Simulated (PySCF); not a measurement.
Ligand exchange on a metal centre used in film growth or etching (Zr Cl-OH). Isolated molecules, 0 K electronic values unless said otherwise. One relaxed conformer stands for each flexible species; it need not be the lowest.

The numbers are results of TPSSh-D3(BJ)/def2-TZVP // PBE-D3(BJ)/def2-SVP (PySCF), not measurements. All candidates: neutral, multiplicity 1. 

| Item | Value |
|---|---|
| HOMO | -8.58 eV |
| LUMO | -2.49 eV |
| HOMO–LUMO gap | 6.10 eV |

**Question.** Which member has these values?
A. [Zr(OH)4]
B. [Zr(Cl)(OH)3]
C. [Zr(Cl)4]
D. [Zr(Cl)3(OH)]

**Answer.** D, [Zr(Cl)3(OH)]. The others give [Zr(Cl)4]: -9.01 eV, -3.21 eV, 5.80 eV; [Zr(OH)4]: -7.51 eV, -0.20 eV, 7.31 eV; [Zr(Cl)(OH)3]: -7.77 eV, -0.65 eV, 7.12 eV
